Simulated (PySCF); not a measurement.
Gas-phase reaction: 2 CHF ⇌ CH2CF2

Method: PySCF energies plus ideal-gas RRHO corrections (1 bar). † marks an energy on the PBE0/def2-TZVP geometry and frequencies. CCSD(T) freezes the core. All species are closed-shell singlets. CHF: computed as isolated molecules; such fragments, hydroxides, amides, oligomers or adducts are transient or little studied in the gas. CCSD(T) isn't extrapolated to the basis-set limit; its ΔH°(298 K) is -643.3 kJ in def2-SVP and -633.9 kJ in def2-TZVPP. The harmonic model lacks anharmonicity and excited electronic states, which grow with temperature; levels with a mode under 35 cm⁻¹ are left out.

ΔH° and ΔS° at 298 K: CCSD(T)/def2-SVP† -643 kJ, -182 J/K; CCSD(T)/def2-TZVPP† -634 kJ, -182 J/K; PBE0/def2-SVP† -705 kJ, -182 J/K.

Question: With the heat capacities included, give log10 K (1 bar) at 500, 600, 1200, 1800, 2500 K from CCSD(T)/def2-SVP†, CCSD(T)/def2-TZVPP†, PBE0/def2-SVP†.

Answer: 
```tsv
T (K)	CCSD(T)/def2-SVP†	CCSD(T)/def2-TZVPP†	PBE0/def2-SVP†
500	57.7	56.7	64.1
600	46.5	45.6	51.9
1200	18.5	18.1	21.2
1800	9.3	9.1	11.1
2500	4.2	4.1	5.5
```
